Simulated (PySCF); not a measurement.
C₂H₉NOSi₂. Atoms are numbered in the order given.

```xyz
15

N      2.2606    -0.3915     0.9119
Si     1.0981     0.0343    -0.2780
O      0.0753    -1.2290    -0.7461
C     -1.3127    -1.0253    -0.8739
C     -1.8781    -0.1337     0.2410
Si    -0.6987     1.3480     0.4536
H      1.9742    -0.6643     1.8449
H      3.1181    -0.8589     0.6398
H      1.8857     0.4921    -1.4593
H     -1.7981    -2.0155    -0.8604
H     -1.5444    -0.5744    -1.8590
H     -1.8787    -0.6905     1.1941
H     -2.9199     0.1519     0.0272
H     -0.6615     1.8541     1.8597
H     -1.0485     2.4789    -0.4627
```

Coordinates come from a PBE0-D3(BJ)/def2-SVP optimisation. The structure was generated by enumeration; whether it is a known compound was not checked. One conformer was computed; it need not be the lowest.

The numbers are results of PBE0/pcSseg-1 run with PySCF, not measurements.

GIAO shieldings, no solvent; atoms listed in one row are averaged. δ = σ(ref) − σ: ¹⁵N against NH3 (σ = 267.4 ppm); ²⁹Si against TMS (σ = 352.7 ppm); ¹⁷O against H2O (σ = 334.2 ppm); ¹³C against TMS (σ = 186.3 ppm); ¹H against TMS (σ = 31.56 ppm), references at their B3LYP-D3(BJ)/def2-TZVP geometries, non-relativistic.

Computed chemical shifts:
| nucleus | atoms | count | δ (ppm) |
|---|---|---|---|
| ¹⁵N | N1 | 1 | 37.1 |
| ²⁹Si | Si2 | 1 | -11.0 |
| ²⁹Si | Si6 | 1 | -79.6 |
| ¹⁷O | O3 | 1 | 96.8 |
| ¹³C | C4 | 1 | 66.9 |
| ¹³C | C5 | 1 | 16.1 |
| ¹H | H9 | 1 | 5.22 |
| ¹H | H10 | 1 | 4.72 |
| ¹H | H14, H15 | 2 | 3.78 |
| ¹H | H11 | 1 | 3.69 |
| ¹H | H8 | 1 | 1.76 |
| ¹H | H13 | 1 | 1.43 |
| ¹H | H12 | 1 | 1.21 |
| ¹H | H7 | 1 | 1.03 |
